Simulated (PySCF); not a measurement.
Gas-phase reaction: 2 H₃SiSiCl₃ + 2 SiH₃ ⇌ 3 SiH₄ + 3 SiCl₂

Energies from PySCF (xtb for GFN2), thermal terms from the rigid-rotor harmonic-oscillator model, ideal gas at 1 bar. † marks an energy on the PBE0/def2-TZVP geometry and frequencies; other levels use their own. CCSD(T) freezes the core. 6-31G* has spherical d functions here. Open shells (unrestricted): SiH₃ (multiplicity 2); the rest are closed-shell singlets. GFN2 has no spin-polarisation term. B3LYP is the form with VWN-RPA correlation. H₃SiSiCl₃: computed as isolated molecules; such fragments, hydroxides, amides, oligomers or adducts are transient or little studied in the gas. CCSD(T) isn't extrapolated to the basis-set limit. The harmonic model lacks anharmonicity and excited electronic states, which grow with temperature; levels with a mode under 35 cm⁻¹ are left out. Internal rotation in H₃SiSiCl₃ is treated as a harmonic vibration of one conformer, which makes the entropy rough.

```
level               ΔE electronic, kJ  ΔH°(298 K), kJ  ΔS°(298 K), J/K  ΔG°(2000 K), kJ
------------------  -----------------  --------------  ---------------  ---------------
B3LYP/6-31G*                       53              47              278             -435
B3LYP/def2-TZVP†                   48              43              273             -426
CCSD(T)/def2-SVP†                  93              88              273             -381
GFN2-xTB                          -46             -53              239             -452
PBE/def2-TZVP†                     96              91              273             -378
ωB97M-V/def2-TZVP†                 69              64              273             -405
```
ΔH° is lowest at GFN2-xTB and highest at PBE/def2-TZVP†. No reference value is set beside these.
